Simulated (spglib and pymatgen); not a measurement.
This cell was written in a non-standard basis with a shifted origin.

```
Hf4NbGe4
1.0
    0.55656     2.94442     9.38200
    7.20931    10.03042    -8.65453
   -5.10060    -0.48119    -4.80655
Ge Hf Nb
16 16 4
Direct
  0.54376   0.82563   0.55353
  0.58332   0.74697   0.09309
  0.11058   0.03630   0.19668
  0.01650   0.53630   0.60260
  0.66198   0.32563   0.60643
  0.16198   0.32563   0.67175
  0.87759   0.03630   0.50205
  0.96510   0.24697   0.97487
  0.51650   0.53630   0.38462
  0.46510   0.24697   0.90955
  0.04376   0.82563   0.48821
  0.37759   0.03630   0.20735
  0.74949   0.53630   0.07925
  0.24949   0.53630   0.37395
  0.61058   0.03630   0.97870
  0.08332   0.74697   0.02777
  0.03709   0.16181   0.34381
  0.08999   0.41079   0.89671
  0.23126   0.19086   0.03109
  0.70494   0.69086   0.85933
  0.78607   0.91079   0.09279
  0.42214   0.88174   0.07653
  0.89582   0.38174   0.19565
  0.28607   0.91079   0.43357
  0.53709   0.16181   0.68459
  0.58999   0.41079   0.23749
  0.39582   0.38174   0.55021
  0.20494   0.69086   0.50477
  0.34101   0.66181   0.14773
  0.92214   0.88174   0.72197
  0.84101   0.66181   0.48851
  0.73126   0.19086   0.38565
  0.23849   0.03630   0.71311
  0.38859   0.53630   0.86819
  0.88859   0.53630   0.86321
  0.73849   0.03630   0.71809
```

Task: What is the symmetry of this crystal? Give space group, standard cell and sites.

Result: Orthorhombic, point group mmm, Pearson symbol oP36; the primitive cell holds 36 atoms. Sites, in one of the equivalent choices of origin:

Space group Pnma (No. 62); a = 6.9029 Å, b = 13.4102 Å, c = 7.0250 Å, α = β = γ = 90.00°

| atom | site | symmetry | x | y | z |
|---|---|---|---|---|---|
| Hf | 8d | 1 | 0.1520 | 0.6245 | 0.1704 |
| Hf | 8d | 1 | 0.0132 | 0.0954 | 0.3227 |
| Nb | 4c | .m. | 0.1749 | 0.2500 | 0.9975 |
| Ge | 8d | 1 | 0.1909 | 0.0393 | 0.9673 |
| Ge | 4c | .m. | 0.3141 | 0.2500 | 0.3527 |
| Ge | 4c | .m. | 0.0470 | 0.2500 | 0.6090 |

The structure is the DFT-relaxed one (GGA, GGA+U or r2SCAN) of Materials Project entry mp-571038. (spglib and pymatgen; tolerance 0.01 Å.)
